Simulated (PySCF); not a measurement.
Stepwise substitution at one centre (Si F-Cl). All species are isolated molecules in the gas phase. Strings in code marks are SMILES.

Calculation: PBE0-D3(BJ)/def2-TZVP (PySCF). All candidates: neutral, multiplicity 1. Excitations are Tamm–Dancoff values on a coarser integration grid. The basis has no diffuse functions, so Rydberg states are missing or too high.

```yaml
T1 excitation (TDA): 7.84 eV
S1 excitation (TDA): 8.50 eV
HOMO: -9.93 eV
```

Task: Name which member has these values.
A) `F[Si](Cl)(Cl)Cl`
B) `F[Si](F)(Cl)Cl`
C) `F[Si](F)(F)Cl`

Result: B, `F[Si](F)(Cl)Cl`. The others give `F[Si](Cl)(Cl)Cl`: 7.35 eV, 7.86 eV, -9.63 eV; `F[Si](F)(F)Cl`: 8.58 eV, 9.22 eV, -10.45 eV
